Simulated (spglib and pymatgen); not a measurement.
```cif
data_H6Cl6Lu6
_chemical_formula_sum 'Lu6 H6 Cl6'
_space_group_name_H-M_alt 'R-3m :H'
_space_group_IT_number 166
_space_group_name_Hall '-R 3 2"'
_cell_length_a 3.62481
_cell_length_b 3.62481
_cell_length_c 27.52371
_cell_angle_alpha 90.000
_cell_angle_beta 90.000
_cell_angle_gamma 120.000
loop_
_atom_site_label
_atom_site_type_symbol
_atom_site_symmetry_multiplicity
_atom_site_Wyckoff_symbol
_atom_site_fract_x
_atom_site_fract_y
_atom_site_fract_z
_atom_site_occupancy
Lu1 Lu 6 c 0.00000 0.00000 0.11977 1
H1 H 6 c 0.00000 0.00000 0.19619 1
Cl1 Cl 6 c 0.00000 0.00000 0.39250 1
```

Do the factor-group analysis of the Γ-point phonons.

Point group -3m, 6 atoms in the primitive cell, 18 modes. Γ = 3A1g + 3Eg + 3A2u + 3Eu. Acoustic: A2u + Eu. IR active: 2A2u + 2Eu. Raman active: 3A1g + 3Eg. Silent: none. (Labels as in phonopy's character tables, standard setting.)

Structure: Materials Project mp-23896, relaxed with DFT. (spglib and pymatgen; tolerance 0.01 Å.)
